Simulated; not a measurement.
Worked example: self-consistent single point of Cs₃BiCl₆ (Fm-3m, 10 atoms in the cell) in the unnamed code.

Method: PBE0, default PAW files made with PBE (plane waves; the unnamed code).

```
Cs3BiCl6
1.0
    0.00000     5.91241     5.91241
    5.91241     0.00000     5.91241
    5.91241     5.91241     0.00000
Cs Bi Cl
3 1 6
Direct
  0.75000   0.75000   0.75000
  0.25000   0.25000   0.25000
  0.50000   0.50000   0.50000
  0.00000   0.00000   0.00000
  0.77298   0.22702   0.22702
  0.22702   0.77298   0.77298
  0.22702   0.77298   0.22702
  0.77298   0.22702   0.77298
  0.22702   0.22702   0.77298
  0.77298   0.77298   0.22702
```

Reference input (self-consistent single point, DFT, PBE0, plane waves, default PAW files made with PBE): basis.ecutwfc = 30.9 Ry; kpoints.mp_grid.grid = 3 3 3; hamiltonian.xc = pbe0; hamiltonian.pseudopotentials = {kind: paw} (the program's default PAW files); scf.occupations.method = fermi_dirac; scf.occupations.width = 0.0007 Ry. This run's input differs from it in these lines:

Input for the unnamed code:
```diff
@@ -17,3 +17,3 @@
 basis:
-  ecutwfc: 30.9 Ry
+  ecutwfc: 21.7 Ry
 kpoints:
```

The program printed (abridged):

```
   [... inner SCF lines left out ...]
SCF 1 stopped early in 3 iterations: F = -35901.768021 eV  dr2 = 2.09e-4
Functional: x = 0.75 pbe(κ = 0.804, μ = 0.2195149727645171) + 0.25 exact, c = pbe(β = 0.06672455060314922)
Exchange kernel: α = 0.2500, full range, Wigner–Seitz truncation, v(0) = 17312.8995 eV·Å³, q-mesh 3×3×3, nearest image of the exchange supercell L = 25.08 Å, …
SCF 2 stopped early in 6 iterations: F = -35919.795120 eV  dr2 = 2.19e-6
hybrid outer 1: dexx = +2.214e-2 eV, tail = 4.83e-5 eV
Exchange kernel: α = 0.2500, full range, Wigner–Seitz truncation, v(0) = 17312.8995 eV·Å³, q-mesh 3×3×3, nearest image of the exchange supercell L = 25.08 Å, …
SCF 3 converged in 5 iterations: F = -35919.795049 eV  dr2 = 5.21e-10
hybrid outer 2: dexx = +7.071e-7 eV, tail = 2.12e-8 eV, Δε = 1.85e-3 eV (about 4.49e-5 eV left of the loop's levels), ΔF = 5.04e-3 eV/Å (tail 5.73e-4)
hybrid SCF converged: 2 outer / 11 inner (+3 warm-up), last move |dexx| = 7.07e-7 eV, tail = 2.12e-8 eV
Stability not checked (fock_operator)
Free energy (F): -35919.795049 eV
Frozen-core exchange: fock
Internal energy: -35919.795049 eV  (E = F + TS)
E sigma→0 (E₀):  -35919.795049 eV
Fermi energy:    3.605266 eV
--- Forces (eV/Å), atoms counted from 1 ---
  atom   1  Cs     0.00000000     0.00000000     0.00000000
  atom   2  Cs     0.00000000     0.00000000     0.00000000
  atom   3  Cs     0.00000000    -0.00000000     0.00000000
  atom   4  Bi     0.00000000     0.00000000     0.00000000
   [... lines left out ...]
  atom  10  Cl    -0.00000000     0.00000000    -0.07939727
--- Stress (GPa, compression-positive) ---
        0.482211       0.000000       0.000000
       -0.000000       0.482211       0.000000
        0.000000      -0.000000       0.482211
  P = ⅓ Tr σ = 0.4822 GPa (4.822 kbar)
  The stress holds the Pulay correction. Without it, at fixed plane waves, as pw.x and ABINIT print it: P = -0.1741 GPa
```

The run converged, with 14 iterations in all over 3 SCF loops. Against the reference run the free energy rises by 17.5 meV/atom, the pressure stays at 0.48 GPa, the largest force hardly changes (0.076 to 0.079 eV/Å) and the gap on the mesh goes from 5.818 to 5.829 eV.

The starting cell comes from a database of computed structures (which also holds hypothetical and non-ambient phases and stackings), without a prior relaxation at this level. Its lattice was rescaled by a random factor within 2.5 % of one. Spin-orbit coupling is off. The unnamed code's pressure includes its estimate of the finite-basis (Pulay) stress. Without the estimate this run gives -0.17 GPa. The cutoff lies below the one recommended for these files.

Cost on one core of a shared machine: roughly 2 min.
